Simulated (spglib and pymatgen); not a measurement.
## HfZrW₄ in F-43m

Space group F-43m (No. 216); a = b = c = 7.613 Å, α = β = γ = 90.00°

```json
[
 {"atom": "Zr", "site": "4a", "symmetry": "-43m", "x": "0.0000", "y": "0.0000", "z": "0.0000"},
 {"atom": "Hf", "site": "4d", "symmetry": "-43m", "x": "0.7500", "y": "0.7500", "z": "0.7500"},
 {"atom": "W", "site": "16e", "symmetry": ".3m", "x": "0.3750", "y": "0.3750", "z": "0.3750"}
]
```

### Question
Decompose the zone-centre vibrations into irreducible representations and say which are IR or Raman active.

### Answer
Point group -43m, 6 atoms in the primitive cell, 18 modes. Γ = A1 + E + T1 + 4T2. Acoustic: T2. IR active: 3T2. Raman active: A1 + E + 3T2. Silent: T1. (Labels as in phonopy's character tables, standard setting.)

The structure is the DFT-relaxed one (GGA, GGA+U or r2SCAN) of Materials Project entry mp-1224067. Analysis: spglib and pymatgen, 0.01 Å.
